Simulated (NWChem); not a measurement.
```tsv
	SMILES	formula	geometry optimised at
A	OB([SiH3])[SiH3]	BSi2H7O	PBE-D3(BJ)/def2-SVP
B	[GeH2]([Cl])[Cl]	GeH2Cl2	PBE-D3(BJ)/def2-SVP
C	N#CO[Si@@H](O)F	CH2FNO2Si	B3LYP/6-31G* (spherical d)
D	C[O][Be][SiH3]	CH6BeOSi	PBE0/def2-SVP
```

**Question.** Rank by dipole moment, lowest first, as NWChem gives it at TPSS/6-311G**. Flexible species stand in one conformer each, which need not be the lowest.

**Answer.** A (1.85 D), B (2.22 D), D (2.55 D), C (4.33 D)
